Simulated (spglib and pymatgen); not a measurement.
# HfMnF6 structure problem

The cell below is in an arbitrary setting: basis, origin, orientation and order of atoms are not standard.

```yaml
crystal:
  lattice:
    - [3.46590, -0.68304, 7.37618]
    - [-1.68220, -3.72771, -4.08875]
    - [1.97057, 0.55709, -5.40833]
  atoms:
    - { symbol: F, position: [0.27332, 0.26867, 0.60642] }
    - { symbol: F, position: [0.27332, 0.75511, 0.11998] }
    - { symbol: F, position: [0.75976, 0.75511, 0.60642] }
    - { symbol: F, position: [0.75976, 0.75511, 0.09286] }
    - { symbol: F, position: [0.27332, 0.75511, 0.60642] }
    - { symbol: F, position: [0.75976, 0.24155, 0.60642] }
    - { symbol: Hf, position: [0.51654, 0.75511, 0.60642] }
    - { symbol: Mn, position: [0.01654, 0.75511, 0.60642] }
```

Reduce this cell to its standard setting and name the space group.

Cubic, point group m-3m, Pearson symbol cF32; the primitive cell holds 8 atoms. Sites, in one of the equivalent choices of origin:

Space group Fm-3m (No. 225); a = b = c = 8.1784 Å, α = β = γ = 90.00°

| atom | site | symmetry | x | y | z |
|---|---|---|---|---|---|
| Hf | 4b | m-3m | 0.5000 | 0.5000 | 0.5000 |
| Mn | 4a | m-3m | 0.0000 | 0.0000 | 0.0000 |
| F | 24e | 4m.m | 0.0000 | 0.0000 | 0.2568 |

Coordinates from mp-1205992 of the Materials Project (computed, not measured). By spglib and pymatgen, symprec 0.01 Å.
